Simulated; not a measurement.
## Converging shifted k-point meshes: CdS (R3m, 2 atoms in the cell)

```
CdS
1.0
    0.00000     2.89545     2.89545
    2.89545     0.00000     2.89545
    2.89545     2.89545     0.00000
Cd S
1 1
Direct
  0.00498   0.00498   0.00498
  0.25000   0.25000   0.25000
```

Computed with PBE (plane waves, PAW).

Base settings: basis.ecutwfc = 420 eV; kpoints.mp_grid.grid = 7 7 7; hamiltonian.xc = pbe; hamiltonian.pseudopotentials = {kind: paw} (the program's default PAW files); scf.occupations.method = fermi_dirac; scf.occupations.width = 0.02 eV.

In this ladder: kpoints.mp_grid.shift = 0.5 0.5 0.5.

Shifted meshes do not hold Γ, so a gap read on them misses any band edge there.

Only quantities that move along the ladder and can be compared are tabulated.

The count of work is k-points × plane waves × bands × iterations; it is no time. 

The starting cell has typed, rounded lattice constants, without a prior relaxation at this level. Its lattice was rescaled by up to half a per cent. One atom was moved a little off its site on purpose. In the base run, with a pressure of about 4 GPa the cell is away from its equilibrium volume at this level. The program's pressure includes its estimate of the finite-basis (Pulay) stress.

```csv
kpoints.mp_grid.grid,free energy less the last step's (meV/atom),pressure (GPa),largest difference of a force vector from the last step's (eV/Å),gap on the mesh (eV),count of work / last
2 2 2,3.79,4.53,0.520,3.252,0.0022
3 3 3,-1.50,4.42,0.094,2.582,0.0067
4 4 4,-0.56,4.42,0.024,2.163,0.011
5 5 5,-0.17,4.42,0.006,1.905,0.021
6 6 6,-0.05,4.42,0.002,1.736,0.031
7 7 7,-0.02,4.42,0.000,1.619,0.049
8 8 8,-0.01,4.42,0.000,1.536,0.067
9 9 9,0.00,4.42,0.000,1.474,0.095
10 10 10,0.00,4.42,0.000,1.427,0.12
12 12 12,0.00,4.42,0.000,1.361,0.20
13 13 13,0.00,4.42,0.000,1.338,0.26
14 14 14,0.00,4.42,0.000,1.319,0.31
16 16 16,0.00,4.42,0.000,1.290,0.46
17 17 17,0.00,4.42,0.000,1.279,0.55
19 19 19,0.00,4.42,0.000,1.262,0.75
21 21 21,0.00,4.42,0.000,1.249,1.0
```

Coarsest kpoints.mp_grid.grid that holds the free energy within 1 meV/atom of the last step, with all finer ones: 4 4 4, at 0.011 of the last step's count of work; the step before is off by 1.5 meV/atom.

Coarsest kpoints.mp_grid.grid that holds the forces within 0.02 eV/Å of the last step, with all finer ones: 5 5 5, at 0.021 of the last step's count of work; the step before is off by 0.024 eV/Å.

Keys are those of the program.
